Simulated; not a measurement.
# Moving the knobs of a GW run on BaNaBiWO6 (F-43m)

Aim: change settings of a G0W0 run on BaNaBiWO6 (F-43m) and see what moves.

Method: G0W0 on PBE, plane waves, PAW; PAW set soft_1.

### 1. Starting point

The structure is cubic, space group F-43m (No. 216). The conventional cell has a = 8.565 Å, b = 8.565 Å, c = 8.565 Å, α = 90.00°, β = 90.00°, γ = 90.00°. Nearest to Na lie 12 O at 3.04 Å. Nearest to Ba lie 12 O at 3.04 Å. Nearest to Bi lie 6 O at 2.35 Å. W has 6 O at 1.94 Å nearest. O has 1 W at 1.94 Å and 1 Bi at 2.35 Å and 2 Ba at 3.04 Å and 2 Na at 3.04 Å nearest. Farther neighbours and most contacts between anions are not listed.

The cell is the Materials Project's (PBE, PBE+U or r2SCAN) relaxed one; the ions were relaxed with PBE or PBE+U in the database cell. Spin-orbit coupling is left out unless a step names it.

### 2. The base run: 2×2×2 mesh, 400 empty bands, screening to 108 eV, PAW set soft_1 files

Now the one-shot GW correction: screening in the RPA, then the self-energy of the levels asked for. This step takes PAW set soft_1 files.

input.yaml reads:

```yaml
crystal:
  lattice:
    - [0.0, 4.28260784, 4.28260784]
    - [4.28260784, 0.0, 4.28260784]
    - [4.28260784, 4.28260784, 0.0]
  atoms:
    - { symbol: Na, position: [0.75, 0.75, 0.75] }
    - { symbol: Ba, position: [0.25, 0.25, 0.25] }
    - { symbol: Bi, position: [0.0, 0.0, 0.0] }
    - { symbol: W, position: [0.5, 0.5, 0.5] }
    - { symbol: O, position: [0.7261785325, 0.2738214675, 0.2738214675] }
    - { symbol: O, position: [0.2738214675, 0.7261785325, 0.7261785325] }
    - { symbol: O, position: [0.7261785325, 0.7261785325, 0.2738214675] }
    - { symbol: O, position: [0.2738214675, 0.2738214675, 0.7261785325] }
    - { symbol: O, position: [0.2738214675, 0.7261785325, 0.2738214675] }
    - { symbol: O, position: [0.7261785325, 0.2738214675, 0.7261785325] }
kpoints:
  mp_grid: { grid: [2, 2, 2] }
hamiltonian:
  xc: pbe
  pseudopotentials: { kind: paw, paw: { folder: soft_1 } }
scf:
  occupations: { method: fixed }
gw:
  n_empty_bands: 400
  ecut_chi: 108
  qp_bands: [v3, c3]
  qp_kpoints: band_edges
  screening: { model: contour_deformation }
```

The run is started by

```sh
$ dft run input.yaml --threads 2 --pin off --max-ram 92160MiB --backend cuda --events-out ev --progress --plain --runs-dir out --devices 1 --max-vram 13GiB
```

Numbers of over 12 decimals in the logs are rounded to 6 here.

The log of the run:

```text
GPUs: using 1 of 1 available (devices: 1).
Engine: dft, x86_64-unknown-linux-gnu
Pseudopotentials: kind: paw
Pseudopotential: Na, paw, valence charge 9, recommended cutoff 420 eV (normal), soft_1/Na.paw
Pseudopotential: Ba, paw, valence charge 10, recommended cutoff 420 eV (normal), soft_1/Ba.paw
Pseudopotential: Bi, paw, valence charge 15, recommended cutoff 420 eV (normal), soft_1/Bi.paw
Pseudopotential: W, paw, valence charge 14, recommended cutoff 420 eV (normal), soft_1/W.paw
Pseudopotential: O, paw, valence charge 6, recommended cutoff 420 eV (normal), soft_1/O.paw
Functional definition: PBE
  parameter kappa = 0.804
  parameter beta = 0.066725
  exchange = pbe_x(kappa = kappa, mu = beta*pi^2/3)
  correlation = pbe_c(beta = beta)
device memory: the entry about to start is reckoned to put 2.5 GiB on a device that reports 46.8 GiB free (of which the cap on the GPU budget leaves the run 13.0 GiB)
GPU FFT provider: cuFFT
GPU libraries: cuBLAS 13.8.2, cuFFT 12.4.0, cuSOLVER 12.3.4
Crystal: 10 atoms, lattice volume = 157.092 Å³
Basis set: ecut = 420 eV, 3119 PW (Γ)
Bands: 52, of which v1, the nominal top of the filled ones, is band 42 counted from 1 (41 counted from 0)
Symmetry: 24 space group operations
Space group: F-43m (ITA 216), of the structure as read, at distance tolerance 5.4e-5 Å
k-points: 3 of 8
Non-local potential: Na, projectors of the file, l = 0: 3, l = 1: 2, l = 2: 1
Non-local potential: Ba, projectors of the file, l = 0: 3, l = 1: 2, l = 2: 2, l = 3: 2
Non-local potential: Bi, projectors of the file, l = 0: 2, l = 1: 2, l = 2: 2, l = 3: 1
Non-local potential: W, projectors of the file, l = 0: 3, l = 1: 2, l = 2: 2, l = 3: 1
Non-local potential: O, projectors of the file, l = 0: 2, l = 1: 2, l = 2: 1
PAW form: soft (Blöchl's): semilocal exchange-correlation on the pseudo side does not see the compensation charge
PAW one-centre angular grid: Na, 110 points (default); XC on 64 Gauss nodes
PAW one-centre angular grid: Ba, 194 points (default); XC on 64 Gauss nodes
PAW one-centre angular grid: Bi, 590 points (default); XC on 64 Gauss nodes
PAW one-centre angular grid: W, 590 points (default); XC on 64 Gauss nodes
PAW one-centre angular grid: O, 110 points (default); XC on 64 Gauss nodes
Initial density: superposition of atomic densities (chi_scale 0.1, normalization cell, long waves kept (reshape's long-wave potential 0.01 eV rms))
Initial wavefunctions: pseudopotential atomic-orbital guess
GPU buffer pool allocated for 91125 grid points (all kernels)
GPU transforms: local potential and band sums: pruned to the plane-wave sphere, on 45×45×45
Functional: x = pbe(κ = 0.804, μ = 0.219515), c = pbe(β = 0.066725)
[...]
NSCF: frozen V_eff on 1 k-points
device memory: the entry about to start is reckoned to put 1.1 GiB on a device that reports 48.7 GiB free (of which the cap on the GPU budget leaves the run 13.0 GiB)
NSCF: frozen V_eff on 1 k-points
SCF converged after 11 iterations
Free energy (F): -33631.226467 eV
Harris-Foulkes:  -33631.226467 eV  (|F-HF|=9.09e-10)
Internal energy: -33631.226467 eV  (E = F + TS)
E sigma→0 (E₀):  -33631.226467 eV
Fermi energy:    8.373991 eV
--- Per-component energies (eV) ---
  E_band       = -606.845084
  E_kinetic    = 1945.269269
  E_local      = -6400.925775  (includes V_loc(G=0)·N_el)
  E_nonlocal   = 1069.223837
  E_hartree    = 2356.475388
  E_xc         = -1085.220660
  E_vxc        = -1086.845916  (∫ρ·V_xc dr)
  E_paw        = -25698.616254  (= ΣΔE_a)
  E_vpaw       = -846.524443  (= ΣTr[D̂ρ^β])
  E_aug_tail   = 0.004899  (compensation charges beyond the density's cutoff)
  E_ewald      = -5817.437170
  E_smearing   = -0.000000  (= −TS)
  E_closure    = 0.000000  (closes the sum)
  Σ components = -33631.226467   (vs F -33631.226467, Δ=0.00e0)
--- Band table (eV) ---
  k-point 0: bands = [... 38 lower, 6.7045, 7.5542, 7.5542, 7.5542, 10.8054, 10.8054, 10.8054, 12.2043, ... 6 higher]
  k-point 1: bands = [... 38 lower, 7.0472, 7.0472, 7.3054, 8.3740, 10.3542, 10.8709, 10.8709, 12.3453, ... 6 higher]
  k-point 2: bands = [... 38 lower, 6.5179, 6.8997, 6.8997, 7.5335, 10.5820, 11.5138, 11.5138, 13.1141, ... 6 higher]
--- G₀W₀: contour deformation, 7 samples at zero and on the imaginary axis and 1 off it, 8 q-points, 400 empty bands' worth ---
  eigenvalues of the whole cell's RPA ε∞ on this k-mesh (on a slab, of 1 + 4πα/V) = 7.3611, 7.3611, 7.3611; static W/v taken at q = 0 is 0.135849
  bands read: the sum over 442 bands ends inside a degenerate multiplet in 2 slots, whose members it reads at an even weight; the widest, k=0: bands 442 to 444 (counted from 1) at 1/3 each
  gw.qp_kpoints: band_edges: 3 of 3 stored k-points solved, in 1 pass; an edge of the gap read off the rows below is read off those points alone
    ik  band        ε_KS         Σx   Σc(E_QP)       V_xc       Z   E_QP_lin       E_QP  E_QP is
     0    40      7.5542   -25.7963     4.9818   -20.5652  0.7036     7.3034     7.3048  root
     0    41      7.5542   -25.7963     4.9818   -20.5652  0.7036     7.3034     7.3048  root
     0    42      7.5542   -25.7963     4.9818   -20.5652  0.7036     7.3034     7.3048  root
     0    43     10.8054   -14.7265    -4.4282   -19.8669  0.7525    11.5277    11.5176  root
     0    44     10.8054   -14.7265    -4.4282   -19.8669  0.7525    11.5277    11.5176  root
     0    45     10.8054   -14.7265    -4.4282   -19.8669  0.7525    11.5277    11.5176  root
     1    40      7.0472   -24.9980     4.8897   -19.7971  0.7026     6.7335     6.7361  root
     1    41      7.3054   -25.4255     5.0403   -20.0928  0.7008     7.0109     7.0130  root
[...]
2    42      7.5335   -25.7245     4.9723   -20.4969  0.7036     7.2767     7.2782  root
     2    43     10.5820   -13.7818    -4.6095   -19.0576  0.7601    11.2570    11.2483  root
     2    44     11.5138   -16.6981    -4.5645   -22.1349  0.7328    12.4041    12.3862  root
     2    45     11.5138   -16.6981    -4.5645   -22.1349  0.7328    12.4041    12.3862  root
```

Wall time 12 s (1 × NVIDIA H100 80GB HBM3 (shared by 6 runs) with 2 threads of AMD EPYC 7R13 (Zen 3), shared host); peak memory 1.3 GiB.

Reading the cycles: dr2 is the Hartree energy of the density residual (eV), the measure of convergence; HF is the Harris–Foulkes estimate of the energy, which meets the free energy F at convergence.

This step gave:

- bands summed: 442
- RPA ε∞ on this mesh (eigenvalues): 7.361, 7.361, 7.361
- plane waves in the screening matrix: 411
- q-points in the mesh: 8
- G0W0 gap on the mesh: 2.682 eV
- k of the valence top: 0, 0, -0.5
- k of the conduction bottom: 0, 0, -0.5
- starting gap on the mesh: 1.980 eV
- Z at the valence top: 0.7419
- Z at the conduction bottom: 0.7681
- least direct G0W0 gap on the computed points: 2.682 eV

The gap on the mesh goes from 1.98 eV to 2.68 eV, a correction of +0.70 eV. Between the two edge states, bare exchange in place of the xc potential would open the gap by 8.27 eV, and correlation takes back 7.57 eV.

### 3. Variant: no symmetry

Edit input.yaml of step 2 so:

```diff
@@ -16,2 +16,3 @@
     - { symbol: O, position: [0.7261785325, 0.2738214675, 0.7261785325] }
+  symmetry: { detect: false }
 kpoints:
@@ -24,4 +25,4 @@
 gw:
-  n_empty_bands: 400
-  ecut_chi: 108
+  n_empty_bands: 165
+  ecut_chi: 60
   qp_bands: [v3, c3]
```

The log of the run:

```text
GPUs: using 1 of 1 available (devices: 1).
[...]
GPU FFT provider: cuFFT
GPU libraries: cuBLAS 13.8.2, cuFFT 12.4.0, cuSOLVER 12.3.4
Crystal: 10 atoms, lattice volume = 157.092 Å³
Basis set: ecut = 420 eV, 3119 PW (Γ)
Bands: 52, of which v1, the nominal top of the filled ones, is band 42 counted from 1 (41 counted from 0)
Symmetry: 1 space group operations
k-points: 8
[...]
GPU buffer pool allocated for 91125 grid points (all kernels)
[...]
SCF iter   1: F=—  HF=-33635.435361 eV  |F-HF|=—  |Δ(HF+E_count)|=         —  Δρ=7.41e-2  dr2=1.54e1  ethr=3.10e-3  ⟨swp⟩=5.9  Hψ=1394  notcnv=0  defer=52
[...]
SCF iter  12: F=-33631.226467 eV  HF=-33631.226467 eV  |F-HF|=2.28e-8  |Δ(HF+E_count)|=   4.51e-8  Δρ=4.86e-6  dr2=3.37e-8  ethr=1.19e-10  ⟨swp⟩=11.5  Hψ=1662  notcnv=0
SCF 1 converged in 12 iterations: F = -33631.226467 eV  dr2 = 3.37e-8
[...]
NSCF: frozen V_eff on 8 k-points
[...]
G₀W₀ screening: q 1/8
[... further progress lines ...]
[...]
SCF converged after 12 iterations
Free energy (F): -33631.226467 eV
[...]
Internal energy: -33631.226467 eV  (E = F + TS)
E sigma→0 (E₀):  -33631.226467 eV
Fermi energy:    8.374002 eV
[...]
--- Band table (eV; the first three rows and the last of 8) ---
  k-point 0: bands = [... 38 lower, 6.7046, 7.5542, 7.5542, 7.5543, 10.8054, 10.8054, 10.8054, 12.2043, ... 6 higher]
  k-point 1: bands = [... 38 lower, 7.0472, 7.0472, 7.3054, 8.3740, 10.3542, 10.8709, 10.8709, 12.3453, ... 6 higher]
  k-point 2: bands = [... 38 lower, 7.0472, 7.0472, 7.3054, 8.3740, 10.3542, 10.8709, 10.8709, 12.3453, ... 6 higher]
  k-point 7: bands = [... 38 lower, 7.0472, 7.0472, 7.3054, 8.3740, 10.3542, 10.8709, 10.8709, 12.3453, ... 6 higher]
[...]
0    40      7.5542   -25.7963     5.1914   -20.5652  0.7094     7.5144     7.5145  root
     0    41      7.5542   -25.7963     5.1914   -20.5652  0.7094     7.5144     7.5145  root
     0    42      7.5542   -25.7963     5.1914   -20.5652  0.7094     7.5144     7.5145  root
     0    43     10.8054   -14.7265    -4.1258   -19.8669  0.7575    11.8426    11.8200  root
     0    44     10.8054   -14.7265    -4.1258   -19.8669  0.7575    11.8426    11.8200  root
     0    45     10.8054   -14.7265    -4.1258   -19.8669  0.7575    11.8426    11.8200  root
     1    40      7.0472   -24.9980     5.0937   -19.7971  0.7080     6.9397     6.9400  root
     1    41      7.3054   -25.4255     5.2423   -20.0928  0.7065     7.2148     7.2150  root
[...]
7    42      8.3740   -25.6987     3.6562   -22.2788  0.7470     8.6094     8.6103  root
     7    43     10.3542   -13.1518    -3.9686   -18.0030  0.7723    11.2521    11.2367  root
     7    44     10.8709   -14.4641    -3.9844   -19.4514  0.7609    11.8955    11.8738  root
     7    45     10.8709   -14.4641    -3.9844   -19.4514  0.7609    11.8955    11.8738  root
```

The job ended after 8.2 s (1 × NVIDIA H100 80GB HBM3 (shared by 6 runs) with 2 threads; peak memory 1.2 GiB).

The G0W0 gap on the mesh is 2.626 eV.

Against the base:

```
              setting  base  variant
          empty bands   400      165
screening cutoff (eV)   108       60
   symmetry detection     -    false
```

```
                                    quantity  variant   base
                    starting gap on the mesh    1.980  1.980
                        G0W0 gap on the mesh    2.626  2.682
least direct G0W0 gap on the computed points    2.626  2.682
                        Z at the valence top    0.747  0.742
                  Z at the conduction bottom    0.772  0.768
```

### 4. Variant: guard bands

Edit input.yaml of step 3 so:

```diff
@@ -16,3 +16,2 @@
     - { symbol: O, position: [0.7261785325, 0.2738214675, 0.7261785325] }
-  symmetry: { detect: false }
 kpoints:
@@ -25,4 +24,4 @@
 gw:
-  n_empty_bands: 165
-  ecut_chi: 60
+  n_empty_bands: 255
+  ecut_chi: 80
   qp_bands: [v3, c3]
@@ -30 +29,2 @@
   screening: { model: contour_deformation }
+  n_guard_bands: 0
```

The log of the run:

```text
GPUs: using 1 of 1 available (devices: 1).
[...]
GPU FFT provider: cuFFT
GPU libraries: cuBLAS 13.8.2, cuFFT 12.4.0, cuSOLVER 12.3.4
Crystal: 10 atoms, lattice volume = 157.092 Å³
Basis set: ecut = 420 eV, 3119 PW (Γ)
Bands: 52, of which v1, the nominal top of the filled ones, is band 42 counted from 1 (41 counted from 0)
[... 1 set-up line left out ...]
[...]
k-points: 3 of 8
[...]
GPU buffer pool allocated for 91125 grid points (all kernels)
[...]
SCF iter   1: F=—  HF=-33635.435505 eV  |F-HF|=—  |Δ(HF+E_count)|=         —  Δρ=7.42e-2  dr2=1.54e1  ethr=3.10e-3  ⟨swp⟩=5.7  Hψ=523  notcnv=0  defer=17
[...]
SCF iter  11: F=-33631.226467 eV  HF=-33631.226467 eV  |F-HF|=9.09e-10  |Δ(HF+E_count)|=   2.06e-8  Δρ=1.13e-6  dr2=3.21e-9  ethr=1.19e-10  ⟨swp⟩=11.0  Hψ=571  notcnv=0
SCF 1 converged in 11 iterations: F = -33631.226467 eV  dr2 = 3.21e-9
[...]
G₀W₀ screening: q 1/3
[... further progress lines ...]
[...]
SCF converged after 11 iterations
Free energy (F): -33631.226467 eV
[...]
Internal energy: -33631.226467 eV  (E = F + TS)
E sigma→0 (E₀):  -33631.226467 eV
Fermi energy:    8.373991 eV
[...]
--- Band table (eV) ---
  k-point 0: bands = [... 38 lower, 6.7045, 7.5542, 7.5542, 7.5542, 10.8054, 10.8054, 10.8054, 12.2043, ... 6 higher]
  k-point 1: bands = [... 38 lower, 7.0472, 7.0472, 7.3054, 8.3740, 10.3542, 10.8709, 10.8709, 12.3453, ... 6 higher]
  k-point 2: bands = [... 38 lower, 6.5179, 6.8997, 6.8997, 7.5335, 10.5820, 11.5138, 11.5138, 13.1141, ... 6 higher]
[...]
0    40      7.5542   -25.7963     5.1058   -20.5652  0.7063     7.4285     7.4289  root
     0    41      7.5542   -25.7963     5.1058   -20.5652  0.7063     7.4285     7.4289  root
     0    42      7.5542   -25.7963     5.1058   -20.5652  0.7063     7.4285     7.4289  root
     0    43     10.8054   -14.7265    -4.2753   -19.8669  0.7548    11.6862    11.6705  root
     0    44     10.8054   -14.7265    -4.2753   -19.8669  0.7548    11.6862    11.6705  root
     0    45     10.8054   -14.7265    -4.2753   -19.8669  0.7548    11.6862    11.6705  root
     1    40      7.0472   -24.9980     5.0087   -19.7971  0.7052     6.8541     6.8551  root
     1    41      7.3054   -25.4255     5.1619   -20.0928  0.7035     7.1339     7.1346  root
[...]
2    42      7.5335   -25.7245     5.0963   -20.4969  0.7064     7.4018     7.4022  root
     2    43     10.5820   -13.7818    -4.4630   -19.0576  0.7620    11.4084    11.3948  root
     2    44     11.5138   -16.6981    -4.3969   -22.1349  0.7355    12.5808    12.5537  root
     2    45     11.5138   -16.6981    -4.3969   -22.1349  0.7355    12.5808    12.5537  root
```

Wall time 8.2 s (1 × NVIDIA H100 80GB HBM3 (shared by 6 runs) with 2 threads); peak memory 1.2 GiB; 7.4 s of CPU time.

The G0W0 gap on the mesh is 2.633 eV.

Against the base:

```
              setting  base  variant
          empty bands   400      255
screening cutoff (eV)   108       80
        n guard bands     -        0
```

```
                                    quantity  variant   base
                    starting gap on the mesh    1.980  1.980
                        G0W0 gap on the mesh    2.633  2.682
least direct G0W0 gap on the computed points    2.633  2.682
                        Z at the valence top    0.744  0.742
                  Z at the conduction bottom    0.770  0.768
```

### 5. Outcome

| Property | Result |
| --- | --- |
| base | 2.68 eV, 12 s |
| no symmetry | 2.63 eV, 8.2 s |
| guard bands | 2.63 eV, 8.2 s |

No symmetry: the gap moves by −0.06 eV. The variant differs from the base in empty bands, screening cutoff and symmetry detection together, so the change can't be laid to one of them. Symmetry itself changes the cost, not the physics. Guard bands: the gap moves by −0.05 eV. The variant differs from the base in empty bands, screening cutoff and n guard bands together, so the change can't be laid to one of them. All runs here use a coarse mesh and modest cutoffs; they test settings and are not final values. The 2×2×2 mesh is coarse for this cell (its supercell is 12 Å along the shortest edge). The RPA ε∞ on it, from the PBE start, is 7.36; such meshes misread the long-range screening, most where the gap is narrow. Where an edge is built on 6p states of lead, bismuth or thallium, scalar-relativistic gaps usually stand too wide, by a few tenths to over one eV. The many-body steps are scalar-relativistic: spin-orbit coupling is not in them.

[Paths, hosts, dates, memory and timing lines, banners, echoed tables and standing remarks are left out of the program output.]

[Logs are printed without paths, hosts, clocks, repeated set-up lines and the standing remarks that a program may print on its own settings, such as how far it seeks lower states.]

[Runs of the session that timed out or met a known fault of the program may be left out.]

[Cells called generated may have been cut or substituted from an entry of the Crystallography Open Database or the Materials Project.]

[Hosts, paths, dates, database ids (printed as entryN), source tags and the programs' standing remarks are cut or masked in the printed files.]
